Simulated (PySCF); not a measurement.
Gas-phase reaction: 4 SH = 2 H₂S + S₂

Computed with PySCF (xtb for GFN2) and rigid-rotor harmonic-oscillator thermochemistry at 1 bar. 'Table' is the NASA 1993 thermochemical table (part measured, part estimated). † marks an energy on the PBE0/def2-TZVP geometry and frequencies; other levels use their own. MP2 freezes the core. Open shells (unrestricted): SH (multiplicity 2, electronic degeneracy 4), S₂ (multiplicity 3); the rest are closed-shell singlets. GFN2 has no spin-polarisation term. Spin-orbit splitting is ignored; it lowers the true energy and changes the entropy of SH. MP2 isn't extrapolated to the basis-set limit; its ΔH°(298 K) is -441.9 kJ in def2-SVP and -495.4 kJ in def2-TZVPP. The harmonic model lacks anharmonicity and excited electronic states, which grow with temperature; levels with a mode under 35 cm⁻¹ are left out. The table's entry may be an old estimate for SH, S₂ (not checked at source).

```csv
level,"ΔH°(298 K), kJ",minus table,"ΔG°(2500 K), kJ"
table,-469.9,-,-78.6
BLYP/def2-TZVP†,-479.4,-9.5,-80.8
GFN2-xTB,-453.3,16.6,-57.7
HF/def2-TZVP†,-264.2,205.7,134.5
M06-2X/def2-TZVP†,-484.7,-14.8,-86.0
MP2/def2-SVP†,-441.9,28.0,-43.3
PBE0/def2-QZVP†,-488.0,-18.1,-89.3
PBE0/def2-SVP†,-467.1,2.8,-68.5
PBE0/def2-TZVP,-487.8,-17.9,-89.1
ωB97M-V/def2-TZVP†,-487.9,-18.0,-89.2
ωB97X-V/def2-TZVP†,-480.4,-10.5,-81.8
```
